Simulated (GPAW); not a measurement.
# Anisotropy of 1 ML Fe on Cu(001), 2 substrate layers

Aim: the anisotropy of 1 ML Fe on Cu(001), 2 substrate layers from the Kohn–Sham states of one collinear run.

Program: GPAW 26.7.0. Level of theory: LDA; plane waves with GPAW's PAW setups, scalar-relativistic. Results are calculated unless marked as measured.

### 1. Starting point

The cell holds 3 atoms: 2 Cu and 1 Fe. Cell: a = 2.556 Å, b = 2.556 Å, c = 17.589 Å, α = 90.0°, β = 90.0°, γ = 90.0°. pseudomorphic film on the substrate's lattice, hard-sphere layer spacings, unrelaxed, 14 A of vacuum. Vacuum lies along c.

Coordinates:

```cif
data_structure
_symmetry_space_group_name_H-M 'P 1'
_symmetry_Int_Tables_number 1
_cell_length_a 2.5562
_cell_length_b 2.5562
_cell_length_c 17.5893
_cell_angle_alpha 90.000
_cell_angle_beta 90.000
_cell_angle_gamma 90.000
_cell_volume 114.93
loop_
_atom_site_label
_atom_site_type_symbol
_atom_site_fract_x
_atom_site_fract_y
_atom_site_fract_z
_atom_site_occupancy
Cu1 Cu 0.00000 0.00000 0.39797 1
Cu2 Cu 0.50000 0.50000 0.50073 1
Fe3 Fe 0.00000 0.00000 0.60203 1
```

### 2. Ground-state run

All later steps read the density of this run.

The input, order1.py:

```python
import json
import numpy as np
from ase import Atoms
from ase.parallel import paropen, parprint
from gpaw import GPAW

atoms = Atoms(['Cu', 'Cu', 'Fe'],
    cell=[[2.556191, 0.0, 0.0],
         [0.0, 2.556191, 0.0],
         [0.0, 0.0, 17.589317]],
    scaled_positions=[[0.0, 0.0, 0.397969],
         [0.5, 0.5, 0.50073],
         [0.0, 0.0, 0.602031]],
    pbc=True,
    magmoms=[0.0, 0.0, 2.8])
atoms.calc = GPAW(mode={'name': 'pw', 'ecut': 550},
    xc='LDA',
    kpts={'size': (10, 10, 1), 'gamma': True},
    occupations={'name': 'fermi-dirac', 'width': 0.1},
    convergence={'density': 1e-05, 'energy': 1e-05},
    maxiter=200,
    symmetry={'tolerance': 1e-4},
    txt='order1.txt')
e = atoms.get_potential_energy(force_consistent=True)
res = {'free_energy': e, 'energy_sigma0': atoms.get_potential_energy(), 'fermi_energy': atoms.calc.get_fermi_level()}
res['moments'] = atoms.get_magnetic_moments().tolist()
res['total'] = atoms.get_magnetic_moment()
parprint('site moments (muB):', np.round(res['moments'], 3))
parprint(f"total moment: {res['total']:.3f} muB")
parprint(f'free energy: {e:.6f} eV')
atoms.calc.write('order1.gpw')
with paropen('results.json', 'w') as f:
    json.dump(res, f)
```

The run is started by

```sh
> OMP_NUM_THREADS=1 mpirun -n 2 gpaw python order1.py > order1.log
```

Log:

```text
site moments (muB): [-0.016  0.062  2.698]
total moment: 2.847 muB
free energy: -16.997391 eV

--- order1.txt ---
Input parameters:
  mode=PW(ecut=550),
  convergence={'density': 1e-05, 'energy': 1e-05},
  kpts=MonkhorstPack(size=(10, 10, 1), gamma=True),
  maxiter=200,
  occupations=Occupations(name='fermi-dirac', width=0.1),
  symmetry=Symmetry(tolerance=0.0001),
  xc=XC(name='LDA')

Diagonalizing LCAO Hamiltonian
Converting LCAO to pw mode
   .-----.
  /|     |
 * |     |
 | |     |
 | |     |
 | |     |
 | |     |
 | |     |
 | |     |
 | |     |
 | |     |
 Fe|     |
 | | Cu  |
 | |     |
 | |     |
 Cu|     |
 | |     |
 | |     |
 | |     |
 | |     |
 | |     |
 | |     |
 | .-----.
 |/     /
 *-----*

Atoms  # Å, Bohr magnetons
|   | symbol |        x |        y |         z |    initial magnetic moments |
|---|--------|----------|----------|-----------|-----------------------------|
| 0 |     Cu | 0.000000 | 0.000000 |  7.000003 | ( 0.0000,  0.0000,  0.0000) |
| 1 |     Cu | 1.278096 | 1.278096 |  8.807499 | ( 0.0000,  0.0000,  0.0000) |
| 2 |     Fe | 0.000000 | 0.000000 | 10.589314 | ( 0.0000,  0.0000,  2.8000) |

Unit cell  # Å
| periodic |        x |        y |         z |   lengths |    angles |
|----------|----------|----------|-----------|-----------|-----------|
|      yes | 2.556191 | 0.000000 |  0.000000 |  2.556191 | 90.000000 |
|      yes | 0.000000 | 2.556191 |  0.000000 |  2.556191 | 90.000000 |
|      yes | 0.000000 | 0.000000 | 17.589317 | 17.589317 | 90.000000 |

Number of symmetries: 8

BZ-sampling:
  Number of BZ points: 100
  Number of IBZ points: 21

  Monkhorst-Pack size: [10, 10, 1]
  Monkhorst-Pack shift: [0.05, 0.05, 0.0]

Plane wave coefficients: 3403
Cutoff: 550.0 eV

Spin-components: 2 (collinear spins)
Bands:           24
Projectors:      18
Spin-degeneracy: 1
Datatype:        complex128

Parallelization:
  kpt:    2
  domain: 1
  band:   1

Density:
  Valence electrons: 30.0
  Components: 2
  Grid points: [14 14 96]
  Charge: 0.0  # |e|

Potential:
  Grid points: [14 14 96]

[... setups left out ...]
Reference energy: -124460.133466  # eV

eigensolver:
  PPCG
  Converge bands: occupied
  niter=2

density mixing:
  MSR1-Mixer
  Pratt-step length: 0.05
  Maximum mixing coefficient: 0.75
  Old densities: 10
  SVD Regularization: 0.005
  Good broyden scale: 1.0
  Trust region scale: 1.0
  Backstep threshold: 4.0
  History deletion threshold: 6.0
  Fourier metric: weight=20.0, sigma=0.015

occupation numbers:
  Fermi-Dirac:
    width: 0.1000  # eV

poisson solver:
  ecut: 4400.0  # eV

xc functional:
  name: None

convergence criteria:
- Maximum integral of absolute [dens]ity change: 1e-05 electrons / valence electron
- Maximum [total energy] change in last 3 cyles: 1e-05 eV / valence electron
- Maximum integral of absolute [eigenst]ate change: 4e-08 eV^2 / valence electron
maximum number of iterations: 200

SCF iterations
|iter     |      energy | eigst |  dens |  magmom |
|---------|-------------|-------|-------|---------|
|iter:   1|       0s |  -25.474283 | +0.49 |       |  +2.8036|
|iter:   2|       1s |  -28.944244 | -0.08 | -0.42 |  +2.6769|
|iter:   3|       3s |  -18.484612 | -0.57 | -0.60 |  +2.6849|
|iter:   4|       5s |  -17.526476 | -1.31 | -0.96 |  +2.7217|
|iter:   5|       6s |  -17.385250 | -1.31 | -1.10 |  +2.7463|
|iter:   6|       8s |  -17.042638 | -1.89 | -1.17 |  +2.7381|
|iter:   7|      10s |  -16.969629 | -1.81 | -1.39 |  +2.7416|
|iter:   8|      11s |  -16.960755 | -2.63 | -1.60 |  +2.7529|
|iter:   9|      13s |  -16.951134 | -2.93 | -1.70 |  +2.7770|
|iter:  10|      15s |  -16.954048 | -2.95 | -1.95 |  +2.7881|
|iter:  11|      16s |  -16.956324 | -3.42 | -2.21 |  +2.8065|
|iter:  12|      18s |  -16.958032 | -3.72 | -2.54 |  +2.8247|
|iter:  13|      20s |  -16.956825 | -3.83 | -2.42 |  +2.8377|
|iter:  14|      21s |  -16.956758 | -4.35 | -2.80 |  +2.8459|
|iter:  15|      23s |  -16.956696c| -5.08 | -3.13 |  +2.8459|
|iter:  16|      25s |  -16.956712c| -5.47 | -3.37 |  +2.8460|
|iter:  17|      26s |  -16.956702c| -6.26 | -3.71 |  +2.8469|
|iter:  18|      28s |  -16.956701c| -6.90 | -4.10 |  +2.8470|
|iter:  19|      30s |  -16.956702c| -7.20 | -4.43 |  +2.8471|
|iter:  20|      31s |  -16.956701c| -7.71c| -4.76 |  +2.8470|
|iter:  21|      32s |  -16.956701c| -7.91c| -5.21c|  +2.8470|

Converged in 21 steps
Energy contributions relative to reference atoms: (reference = -124460.133466)

Energy contributions:
  Kinetic:         -17.933185
  Coulomb:          13.619526
  Zero:              0.003455
  External:          0.000000
  Xc:              -12.605806
  Entropy:          -0.081380
  Spinorbit:         0.000000
  ----------------------------
  Free energy:     -16.997391
  Extrapolated:    -16.956701

dipole moment: (-11.809279, -11.809279, -0.002681)  # |e|*Ang

Total magnetic moment: (0.000000, 0.000000, 2.847027)

Local magnetic moments
|        x |        y |         z |
|----------|----------|-----------|
| 0.000000 | 0.000000 | -0.015658 |  # Cu   0
| 0.000000 | 0.000000 |  0.062243 |  # Cu   1
| 0.000000 | 0.000000 |  2.697686 |  # Fe   2

Fermi level: -0.804
Eigenvalues  # (at kpt = [0.000, 0.000, 0.000])
| band index |      eig [eV] | occ [0-1] |      eig [eV] | occ [0-1] |
|------------|---------------|-----------|---------------|-----------|
|          0 |        -9.124 |     1.000 |        -9.040 |     1.000 |
|        ... |               |           |               |           |
|          9 |        -3.038 |     1.000 |        -2.436 |     1.000 |
|         10 |        -3.015 |     1.000 |        -2.436 |     1.000 |
|         11 |        -2.531 |     1.000 |        -2.237 |     1.000 |
|         12 |        -2.531 |     1.000 |        -2.034 |     1.000 |
|         13 |        -2.233 |     1.000 |        -1.866 |     1.000 |
|         14 |        -2.020 |     1.000 |        -0.851 |     0.615 |
|         15 |        -2.020 |     1.000 |         0.409 |     0.000 |
|         16 |        -1.825 |     1.000 |         0.409 |     0.000 |
|         17 |        -1.662 |     1.000 |         0.506 |     0.000 |
|         18 |         0.305 |     0.000 |         1.142 |     0.000 |
|         19 |         3.738 |     0.000 |         3.797 |     0.000 |
|         20 |         4.447 |     0.000 |         4.483 |     0.000 |
|         21 |         5.233 |     0.000 |         5.328 |     0.000 |
|         22 |         7.330 |     0.000 |         7.499 |     0.000 |
|         23 |         7.503 |     0.000 |         8.571 |     0.000 |

No gap
No difference between direct/indirect transitions
```

Wall time 37 s (2 MPI ranks of Arm Neoverse V2, shared host); peak memory 0.46 GiB.

Spin moment in the augmentation sphere by atom:

```csv
atom,spin moment in the augmentation sphere (μB)
Cu1,-0.02
Cu2,0.06
Fe3,2.70
```

Read from the output:

| Quantity | Value |
| --- | --- |
| magnetization | 2.847 μB |
| final state | ferromagnetic |

After 21 cycles the largest moment stands at 2.70 μB.

### 3. More states at fixed density

The steps that follow sum over empty states, which the ground-state run does not converge; 35 states a spin are converged here at the frozen density and written with their wave functions.

It starts from the saved density of the lowest of the states tried.

The input, nscf.py:

```python
from gpaw import GPAW

calc = GPAW('order1.gpw').fixed_density(
    kpts={'size': (10, 10, 1), 'gamma': True},
    nbands=39,
    convergence={'bands': 35, 'eigenstates': 1e-9},
    eigensolver='ppcg',
    parallel={'domain': 1},
    txt='nscf.txt')
calc.write('nscf.gpw', mode='all')
```

The run is started by

```sh
> OMP_NUM_THREADS=1 mpirun -n 2 gpaw python nscf.py > nscf.log
```

Log:

```text
Input parameters:
  mode=PW(ecut=550),
  convergence={'bands': 35, 'eigenstates': 1e-09},
  eigensolver=PPCG(niter=2, min_niter=1, max_buffer_mem=209715200, blocksize=None, rr_modulo=5, include_cg=True, promote_inner_dtype=False, tolerances=None),
  gpts=array([14, 14, 96]),
  kpts=MonkhorstPack(size=(10, 10, 1), gamma=True),
  maxiter=200,
  nbands=39,
  occupations=Occupations(name='fermi-dirac', width=0.1),
  parallel={'domain': 1},
  symmetry=Symmetry(tolerance=0.0001),
  xc=XC(name='LDA')
```

Run time: 69 s. Hardware: 2 MPI ranks; peak memory 0.54 GiB; 2.3 min of CPU time.

### 4. Energy against the direction of the moments

Spin–orbit coupling is added in the basis of the saved states for each direction of the moments. The change in the band energy is the anisotropy energy, with no new self-consistent run.

The input, anisotropy.py:

```python
import json
import numpy as np
from ase.parallel import paropen, parprint
from gpaw import GPAW
from gpaw.spinorbit import soc_eigenstates

calc = GPAW('nscf.gpw')
angles = [[0.0, 0.0], [90.0, 0.0], [90.0, 90.0], [15.0, 0.0], [30.0, 0.0], [45.0, 0.0], [60.0, 0.0], [75.0, 0.0]]  # theta, phi in degrees
res = {'rows': []}
for scale in [1.0]:
    e0 = None
    for theta, phi in angles:
        soc = soc_eigenstates(calc, n2=35, scale=scale, theta=theta, phi=phi)
        e = soc.calculate_band_energy()
        e0 = e if e0 is None else e0
        orbital = soc.get_orbital_magnetic_moments()
        res['rows'].append([scale, theta, phi, 1000 * (e - e0), orbital.tolist()])
        parprint(f'scale {scale} theta {theta:6.1f} phi {phi:6.1f}  dE = {1000 * (e - e0):9.4f} meV  |L| =', np.round(np.linalg.norm(orbital, axis=1), 4))
with paropen('results.json', 'w') as f:
    json.dump(res, f)
```

The run is started by

```sh
> OMP_NUM_THREADS=1 mpirun -n 2 gpaw python anisotropy.py > anisotropy.log
```

Log:

```text
scale 1.0 theta    0.0 phi    0.0  dE =    0.0000 meV  |L| = [0.0009 0.005  0.0865]
scale 1.0 theta   90.0 phi    0.0  dE =    0.3149 meV  |L| = [0.0008 0.0046 0.0904]
scale 1.0 theta   90.0 phi   90.0  dE =    0.3149 meV  |L| = [0.0008 0.0046 0.0904]
scale 1.0 theta   15.0 phi    0.0  dE =    0.0213 meV  |L| = [0.0009 0.0049 0.0868]
scale 1.0 theta   30.0 phi    0.0  dE =    0.0793 meV  |L| = [0.0009 0.0049 0.0875]
scale 1.0 theta   45.0 phi    0.0  dE =    0.1582 meV  |L| = [0.0009 0.0048 0.0884]
scale 1.0 theta   60.0 phi    0.0  dE =    0.2367 meV  |L| = [0.0009 0.0047 0.0894]
scale 1.0 theta   75.0 phi    0.0  dE =    0.2940 meV  |L| = [0.0009 0.0046 0.0901]
```

It took 4.3 s on 2 MPI ranks; peak memory 0.45 GiB.

Directions, in the order of the table: the normal; the first cell vector; the in-plane normal to it; 0.17 of the way from the normal to the first cell vector; 0.33 of the way from the normal to the first cell vector; 0.50 of the way from the normal to the first cell vector; 0.67 of the way from the normal to the first cell vector; 0.83 of the way from the normal to the first cell vector.

Theta from the Cartesian z axis, phi from x; spin up lies along the direction. Anisotropy, by row:

```csv
spin-orbit scale,theta (degrees),phi (degrees),band energy less the first direction's (meV a cell),orbital moment of atom 3 along the direction (μB),sum of orbital moments along the direction (μB a cell)
1,0,0,0,0.08654,0.09056
1,90,0,0.3149,0.09036,0.0941
1,90,90,0.3149,0.09036,0.0941
1,15,0,0.02129,0.08678,0.09079
1,30,0,0.0793,0.08747,0.09143
1,45,0,0.1582,0.08842,0.09231
1,60,0,0.2367,0.08938,0.09319
1,75,0,0.294,0.09009,0.09385
```

### 5. What came out

```json
{
  "state": "ferromagnetic",
  "largest site moment": "2.70 μB",
  "spread of the directions' energies": "0.315 meV a cell",
  "easiest direction tried": "the normal"
}
```

What this shows: About the ferromagnetic state the directions differ by 0.315 meV a cell, with the normal easiest. The anisotropy comes from the force theorem at a frozen potential; it needs a check on a finer mesh, and shape anisotropy is not in it.

[Logs and program files are shortened in this print: banners, set-up blocks, solver, clock and traceback lines can be left out without a mark of their own.]

[Logs are printed without paths, hosts, clocks, repeated set-up lines and the standing remarks that a program may print on its own settings, such as how far it seeks lower states.]

[Hosts, paths, dates, database ids (printed as entryN), source tags and the programs' standing remarks are cut or masked in the printed files.]

[Where a cell is said to come from a database of computed structures, the database is the Materials Project.]
